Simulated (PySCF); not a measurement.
Gas-phase reaction: CClF3 + Cl2 = CCl3F + 2 F

Method: PySCF energies plus ideal-gas RRHO corrections (1 bar). 'Table' is the NASA 1993 thermochemical table (part measured, part estimated). † marks an energy on the PBE0/def2-TZVP geometry and frequencies; other levels use their own. CCSD(T) freezes the core. Open shells (unrestricted): F (multiplicity 2); the rest are closed-shell singlets. Spin-orbit splitting is ignored; it lowers the true energy and changes the entropy of F. B3LYP is the form with VWN-RPA correlation. CCSD(T) isn't extrapolated to the basis-set limit. The table's entry may be an old estimate for CClF3, CCl3F (not checked at source).

| level | ΔH°(298 K), kJ |
|---|---|
| table | 581.8 |
| B3LYP/def2-TZVP† | [?] |
| CCSD(T)/def2-SVP† | [?] |
| PBE/def2-SVP | 644.5 |
| PBE0/def2-QZVP† | 579.1 |
| PBE0/def2-TZVP | [?] |

Problem. Complete the blanks.

Solution. 
- B3LYP/def2-TZVP†, ΔH°(298 K), kJ: 583.8
- CCSD(T)/def2-SVP†, ΔH°(298 K), kJ: 537.1
- PBE0/def2-TZVP, ΔH°(298 K), kJ: 577.0
